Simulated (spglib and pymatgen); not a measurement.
The cell below is in an arbitrary setting: basis, origin, orientation and order of atoms are not standard.

```
GaCo4Ge3
1.0
    3.24391    -1.87287     5.36960
    6.48782     0.00000     0.00000
    3.24391     1.87287     2.68480
Co Ga Ge
4 1 3
Direct
  0.62594   0.48053   0.31044
  0.11802   0.25909   0.76243
  0.84738   0.75790   0.30371
  0.34857   0.98845   0.30133
  0.32698   0.77949   0.01148
  0.64046   0.28071   0.01914
  0.82576   0.95713   0.64854
  0.14934   0.46601   0.00138
```

Problem. Find the space group, the conventional cell and the occupied Wyckoff positions.

Solution. Trigonal, point group 3, Pearson symbol hR8; the primitive cell holds 8 atoms. Sites, in one of the equivalent choices of origin:

Space group R3, hexagonal axes (No. 146); a = 6.488 Å, b = 6.488 Å, c = 8.054 Å, α = 90.00°, β = 90.00°, γ = 120.00°

| atom | site | symmetry | x | y | z |
|---|---|---|---|---|---|
| Ga | 3a | 3. | 0.0000 | 0.0000 | 0.3417 |
| Co | 3a | 3. | 0.0000 | 0.0000 | 0.6406 |
| Co | 9b | 1 | 0.0134 | 0.2573 | 0.1193 |
| Ge | 9b | 1 | 0.6206 | 0.0558 | 0.2199 |

Structure: Materials Project mp-1224863, relaxed with DFT. Worked out with spglib and pymatgen to 0.01 Å.
